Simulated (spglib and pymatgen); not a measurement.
Input:

```
CELL_PARAMETERS angstrom
     -3.66775     5.23489     3.76547
      3.66775    -5.23489     3.76547
      3.66775     5.23489    -3.76547
ATOMIC_POSITIONS crystal
  Na 0.00000 0.50000 0.00000
  Na 0.00000 0.00000 0.50000
  Na 0.00000 0.00000 0.00000
  Na 0.50000 0.00000 0.50000
  V  0.50000 0.50000 0.00000
  V  0.00000 0.50000 0.50000
  Ni 0.50000 0.00000 0.00000
  Ni 0.50000 0.50000 0.50000
  F  0.39951 0.14951 0.25000
  F  0.60049 0.85049 0.75000
  F  0.13935 0.73105 0.40830
  F  0.86065 0.26895 0.59170
  F  0.82275 0.73105 0.09170
  F  0.17725 0.26895 0.90830
  F  0.81996 0.23555 0.18191
  F  0.18004 0.76445 0.81809
  F  0.55364 0.63805 0.31809
  F  0.44636 0.36195 0.68191
  F  0.18004 0.36195 0.41559
  F  0.81996 0.63805 0.58441
  F  0.44636 0.76445 0.08441
  F  0.55364 0.23555 0.91559
```

Task: What is the symmetry of this crystal? Give space group, standard cell and sites.

Result: Orthorhombic, point group mmm, Pearson symbol oI44; the primitive cell holds 22 atoms. Sites, in one of the equivalent choices of origin:

Space group Imma (No. 74); a = 7.335 Å, b = 10.470 Å, c = 7.531 Å, α = β = γ = 90.00°

```tsv
atom	site	symmetry	x	y	z
Na	4d	.2/m.	0.2500	0.2500	0.7500
Na	4a	2/m..	0.0000	0.0000	0.0000
V	4b	2/m..	0.0000	0.0000	0.5000
Ni	4c	.2/m.	0.2500	0.2500	0.2500
F	4e	mm2	0.0000	0.2500	0.1495
F	8h	m..	0.0000	0.0917	0.7310
F	16j	1	0.2988	0.1168	0.0632
```

Structure: Materials Project mp-1191842, relaxed with DFT. Analysis: spglib and pymatgen, 0.01 Å.
